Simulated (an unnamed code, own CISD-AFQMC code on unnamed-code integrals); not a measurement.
H2AlBCl, SMILES `[AlH2][B-]Cl` (triplet; the order of the spin states depends on the level) (charge -1, multiplicity 3). This triplet lies 0.08 eV above the relaxed singlet at the level frozen-core CCSD(T)/aug-cc-pVTZ // B3LYP-D3(BJ)/def2-TZVPD (unnamed code); other levels give the other order.

Cartesian coordinates (Å):
SMILES: [AlH2][B-]Cl
```xyz
5

Al    -0.7421    -0.1009    -0.0230
B      1.2266    -0.4005     0.3455
Cl     2.7751     0.4808     0.0222
H     -1.8477    -1.1759     0.4530
H     -1.4291     1.1591    -0.7862
```
Charge -1, spin multiplicity 3.

Frozen-core correlation energies in aug-cc-pVDZ at a geometry from B3LYP-D3(BJ)/def2-TZVPD, on an HF energy of -727.25416 Ha (<S^2> = 2.02). Wave-function levels are from the unnamed code, the walk from an own CISD-AFQMC code on the unnamed code integrals (time step 0.005/Ha, trial state from CCSD amplitudes, largest double 0.03).

```tsv
level	correlation energy (mHa)
MP2	-290.3
CCSD	-331.9
CCSD(T)	-343.1
```

### Question
What correlation energy does phaseless AFQMC give, and where does it lie among these levels?

### Answer
-344.6 ± 0.4 mHa (one standard error). AFQMC minus each level: MP2 -54.3 mHa, CCSD -12.6 mHa, CCSD(T) -1.4 mHa.
